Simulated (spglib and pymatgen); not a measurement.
**SnPd in Pnma**

Space group Pnma (No. 62); a = 6.0046 Å, b = 4.0062 Å, c = 6.5018 Å, α = β = γ = 90.00°

```csv
atom,site,symmetry,x,y,z
Sn,4c,.m.,0.1928,0.2500,0.4067
Pd,4c,.m.,0.0088,0.2500,0.8062
```

Problem. Describe the stacking of atomic layers parallel to (001) and the surface mesh of an ideal cut.

Solution. Surface mesh 4.006 Å × 6.005 Å, angle 90.0°, area 24.06 Å². The stacking repeats (up to a lateral shift) every 6.502 Å. Layers (atoms within 0.1 Å grouped), per mesh:

```tsv
layer	height (Å)	atoms	gap to next (Å)
1	0.00	Sn	0.65
2	0.65	Pd	0.73
3	1.38	Pd	0.65
4	2.04	Sn	1.21
5	3.25	Sn	0.65
6	3.90	Pd	0.73
7	4.63	Pd	0.65
8	5.29	Sn	1.21
```

The structure is the DFT-relaxed one (GGA, GGA+U or r2SCAN) of Materials Project entry mp-2369. (spglib and pymatgen; tolerance 0.01 Å.)
